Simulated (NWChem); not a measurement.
|  | SMILES | formula | geometry optimised at |
|---|---|---|---|
| A | [Zr]([Cl])([Cl])([OH])[OH] | ZrH2O2Cl2 | PBE0/def2-SVP |
| B | C[Si](C)(F)F | C2H6F2Si | PBE0/def2-SVP |
| C | CC(C)(C)O | C4H10O | PBE0/def2-SVP |
| D | Br[Si]F | SiBrF, singlet | B3LYP/6-31G* (spherical d) |

Rank by dipole moment, lowest first, as NWChem gives it at B97-D/def2-SVP; def2 core potentials past Kr. Flexible species stand in one conformer each, which need not be the lowest.

D (1.13 D), C (1.39 D), B (2.36 D), A (4.02 D)
